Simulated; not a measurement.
Input file for the program: R-BLYP/def2-TZVPP on CH3GeNO (SMILES O=C=[N][GeH3]), a point of a torsion scan.

Input for the program:
```yaml
crystal:
  periodic: [false, false, false]
  atoms:
    - {symbol: O, position_ang: [3.04121068, -0.07749459, 0.09946594]}
    - {symbol: C, position_ang: [1.88651081, -0.05133600, 0.06051304]}
    - {symbol: N, position_ang: [0.70010359, -0.03228422, 0.01322978]}
    - {symbol: Ge, position_ang: [-1.07965225, 0.05185958, -0.00458202]}
    - {symbol: H, position_ang: [-1.45826956, 0.41141257, -1.40264404]}
    - {symbol: H, position_ang: [-1.46034581, 1.10469840, 0.98295254]}
    - {symbol: H, position_ang: [-1.55749518, -1.30584587, 0.38975237]}
basis:
  gaussian:
    orbitals: def2-TZVPP
hamiltonian:
  xc: {name: BLYP}
scf: {lower_state_search: off}
```

The log:

```
WARN dft: RAYON_NUM_THREADS=1 ignored (pool sized by the plan → 1); use --threads N
Functional definition: BLYP
these checks for a lower state are left out or cut short: stability, starts, cluster_reference, orbital_swaps, neighbouring_geometries, increment
integrals: 0.09 GiB planned
1021 factors; their error is unknown
mean field: 0.64 GiB planned
mean field evaluation 1: about -61134.3407 eV, gradient 7.7e1 eV
mean field evaluation 2: about -61111.6340 eV, gradient 1.3e2 eV
mean field evaluation 4: about -61143.3058 eV, gradient 1.7e1 eV
mean field evaluation 8: about -61143.8358 eV, gradient 1.7e-1 eV
mean field evaluation 16: about -61143.8243 eV, gradient 7.8e-5 eV
mean field -61143.82425787 eV, -2246.9940967039 hartree, gradient 1.3e-6 eV, S^2 0.000000; 0 other end points of the search recorded, 0 dependent functions left out
reference -61143.82459818 eV, -2246.9941092101 hartree; 28, 28 occupied and 155, 155 virtual orbitals, 1021 factors
Total energy: -61143.82459818 eV, -2246.9941092101 hartree
Checks for a lower state left out: stability, starts, cluster_reference, orbital_swaps, neighbouring_geometries, increment
```

Self-consistency was reached.

Cost: roughly 1.5 core-seconds.
